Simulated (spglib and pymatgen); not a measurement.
Space group Pm-3m (No. 221); a = b = c = 7.3920 Å, α = β = γ = 90.00°

```csv
atom,site,symmetry,x,y,z
Cs,1a,m-3m,0.0000,0.0000,0.0000
Rb,3c,4/mm.m,0.0000,0.5000,0.5000
```

Q: Compute the powder pattern for neutron radiation (λ = 1.5401 Å).

A: Simulated powder pattern, neutron, λ = 1.5401 Å (kinematic, ideal powder, no thermal factors, coherent scattering alone; the 30 strongest lines at most, above 1 %, up to 2θ = 90°):

```
2θ (°)  d (Å)  I/Imax (%)          hkl
------  -----  ----------  -----------
20.79   4.268         100        (111)
24.05   3.696          57        (200)
34.27   2.613          58        (220)
40.43   2.229          86        (311)
42.31   2.134          26        (222)
49.25   1.848          15        (400)
54.01   1.696          52        (331)
55.53   1.653          50        (420)
61.37   1.509          43        (422)
65.54   1.423          52  (511)+(333)
72.21   1.307          17        (440)
76.09   1.249          64        (531)
77.37   1.232          39  (442)+(600)
82.42   1.169          29        (620)
86.17   1.127          28        (533)
87.42   1.114          28        (622)
```

The structure is the DFT-relaxed one (GGA, GGA+U or r2SCAN) of Materials Project entry mp-1183945. Analysis: spglib and pymatgen, 0.01 Å.
